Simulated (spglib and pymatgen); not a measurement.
## EuSeO3 structure problem

Space group P2₁/m (No. 11); a = 4.432 Å, b = 5.424 Å, c = 6.450 Å, α = γ = 90.00°, β = 106.73°

```json
[
 {"atom": "Eu", "site": "2e", "symmetry": "m", "x": "0.6605", "y": "0.2500", "z": "0.2998"},
 {"atom": "Se", "site": "2e", "symmetry": "m", "x": "0.0681", "y": "0.7500", "z": "0.1528"},
 {"atom": "O", "site": "2e", "symmetry": "m", "x": "0.3309", "y": "0.2500", "z": "0.8875"},
 {"atom": "O", "site": "4f", "symmetry": "1", "x": "0.1822", "y": "0.5095", "z": "0.3320"}
]
```

Problem. List the strongest reflections for Fe Kα radiation (λ = 1.93735 Å).

Solution. Simulated powder pattern, Fe Kα, λ = 1.93735 Å (kinematic, ideal powder, no thermal factors, no anomalous dispersion; the 30 strongest lines at most, above 1 %, up to 2θ = 90°):

```
2θ (°)  d (Å)  I/Imax (%)             hkl
------  -----  ----------  --------------
27.50   4.076          26           (011)
33.69   3.343          85           (110)
34.51   3.266         100        (-1 1 1)
36.35   3.106          27           (101)
36.56   3.088          43           (002)
38.60   2.931          13        (-1 0 2)
41.86   2.712          51           (020)
42.13   2.695          21           (111)
42.31   2.684          68           (012)
44.14   2.578          32        (-1 1 2)
51.94   2.212          42        (-2 0 1)
56.44   2.049          11           (112)
56.62   2.043          36           (121)
56.77   2.038          16           (022)
58.24   1.990          23        (-1 2 2)
59.14   1.963          11        (-1 1 3)
60.43   1.925          12           (013)
63.15   1.850         8.1           (201)
67.18   1.751          28  (211)+(-2 0 3)
68.82   1.714          22        (-2 2 1)
70.76   1.673         9.4           (103)
71.09   1.666         9.9        (-2 1 3)
71.24   1.663          13  (130)+(-1 2 3)
71.72   1.654          12        (-1 3 1)
74.12   1.607         9.3        (-1 0 4)
76.76   1.560          13           (032)
81.42   1.485          13           (014)
85.74   1.424          15           (123)
87.18   1.405         8.1        (-3 1 2)
88.94   1.383          17        (-1 2 4)
```

The structure is the DFT-relaxed one (GGA, GGA+U or r2SCAN) of Materials Project entry mp-755177. By spglib and pymatgen, symprec 0.01 Å.
